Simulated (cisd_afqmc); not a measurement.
Input (AFQMC/UCISD/cc-pVDZ; cisd_afqmc is a phaseless AFQMC code with CISD trial states that reads the integrals written by the unnamed code):

Input for the unnamed code:
```python
import cisd_afqmc

open("ham.yaml", "w").write("""\
crystal:
  periodic: [false, false, false]
  atoms:
    - {symbol: N, position_ang: [-0.00000000, -0.00000000, -1.84027993]}
    - {symbol: C, position_ang: [-0.00000000, -0.00000000, -0.68801003]}
    - {symbol: C, position_ang: [0.00000000, 0.00000000, 0.68801003]}
    - {symbol: N, position_ang: [0.00000000, 0.00000000, 1.84027993]}
basis:
  gaussian:
    orbitals: cc-pVDZ
correlation: {method: ccsd, electrons: outside_noble_gas, hamiltonian_folder: ham}
magnetization: {spin_polarized: true, initial_magnetization: 0}
scf: {lower_state_search: full}
""")
rep = cisd_afqmc.dft("ham.yaml")
e_ccsd = rep["correlation"]["coupled_cluster"]["energy"]["hartree"]
out = cisd_afqmc.run("ham", e_ccsd, trial="CISD", walkers=100, populations=8, threads=8, dt=0.005, steps=40, early=24, settle=10, least=32,
    cut=5e-5, rank_cut=2e-4, target=0.0004, seconds=3000, seed=1, memory=17280, gpu=False)
```

Output:

```
WARN dft::render: the results are in doubt because among natural orbitals full CI differs from the method by -0.082 eV
orbitals 52, occupied [9, 9], factors 291 of 542, rank of the doubles 406 of 774
E(HF) = -184.606436
E(CCSD) on the cut factors = -185.161155, shift to the whole factors -0.000015
Energy of the trial state on the determinant = -185.161200
  tau behind 7.2 of longer steps, mean of the populations' last blocks
   2.0  -185.18512
   4.0  -185.18690
   6.0  -185.19210
   8.0  -185.18909
  10.0  -185.19392
  12.0  -185.19130
  14.0  -185.19347
  16.0  -185.19233
  18.0  -185.19208
  20.0  -185.19170
  22.0  -185.19596
  24.0  -185.18985
  26.0  -185.19048
  28.0  -185.19169
  30.0  -185.18488
  32.0  -185.18863
  34.0  -185.18480
  36.0  -185.18759
  38.0  -185.18597
  40.0  -185.19386
  42.0  -185.18972
  44.0  -185.18833
  46.0  -185.19048
  48.0  -185.19284
  50.0  -185.18422
  52.0  -185.19196
  54.0  -185.18800
  56.0  -185.18393
  58.0  -185.19381
  60.0  -185.18686
  62.0  -185.19156
  64.0  -185.18463
  66.0  -185.19044
  68.0  -185.19014
  70.0  -185.19237
  72.0  -185.19059
  74.0  -185.19667
  76.0  -185.19652
  78.0  -185.19293
  80.0  -185.18860
  82.0  -185.19010
  84.0  -185.18560
  86.0  -185.19107
  88.0  -185.19553
  90.0  -185.19313
  92.0  -185.18929
  94.0  -185.18753
  96.0  -185.18734
  98.0  -185.18732
 100.0  -185.19060
 102.0  -185.19722
 104.0  -185.19308
 106.0  -185.19554
 108.0  -185.18888
 110.0  -185.19033
blocks 4502 (0 outliers left out), error by blocks joined: 1: 0.00022, 2: 0.00027, 4: 0.00032, 8: 0.00037, 16: 0.00040
E(AFQMC/CISD) = -185.19057 +/- 0.00040
```

The determinant is spin-contaminated: <S^2> is 0.38, 0.38 over the pure value.

The run carries these doubts: large difference.
